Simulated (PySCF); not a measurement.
Gas-phase reaction: 2 GaCl2 + 3 Br2 → 2 GaBr + 4 BrCl

Method: PySCF energies (xtb for GFN2) plus ideal-gas RRHO corrections (1 bar). † marks an energy on the PBE0/def2-TZVP geometry and frequencies; other levels use their own. MP2 freezes the core. 6-31G* has spherical d functions here. Open shells (unrestricted): GaCl2 (multiplicity 2); the rest are closed-shell singlets. GFN2 has no spin-polarisation term. B3LYP is the form with VWN-RPA correlation. Br, Ga: all electrons, no relativistic terms. GaCl2: computed as isolated molecules; such fragments, hydroxides, amides, oligomers or adducts are transient or little studied in the gas. MP2 isn't extrapolated to the basis-set limit; its ΔH°(298 K) is 322.0 kJ in def2-SVP and 280.1 kJ in def2-TZVPP. The harmonic model lacks anharmonicity and excited electronic states, which grow with temperature; levels with a mode under 35 cm⁻¹ are left out. Soft modes under 120 cm⁻¹ make the harmonic entropy rough for GaCl2.

| level | ΔE electronic, kJ | ΔH°(298 K), kJ | ΔS°(298 K), J/K | ΔG°(1600 K), kJ |
|---|---|---|---|---|
| B3LYP/6-31G* | 221 | 219 | 120 | 32 |
| BLYP/def2-TZVP† | 182 | 180 | 122 | -10 |
| GFN2-xTB | 204 | 203 | 110 | 33 |
| HF/6-31G* | 330 | 328 | 126 | 132 |
| MP2/def2-SVP† | 323 | 322 | 122 | 132 |
| PBE0/def2-QZVP† | 246 | 245 | 122 | 55 |
| PBE0/def2-SVP† | 289 | 287 | 122 | 97 |
| PBE0/def2-TZVP | 249 | 247 | 122 | 57 |
| ωB97M-V/def2-TZVP† | 228 | 226 | 122 | 36 |
| ωB97X-V/def2-TZVP† | 247 | 246 | 122 | 56 |
ΔH° is lowest at BLYP/def2-TZVP† and highest at HF/6-31G*. No reference value is set beside these.
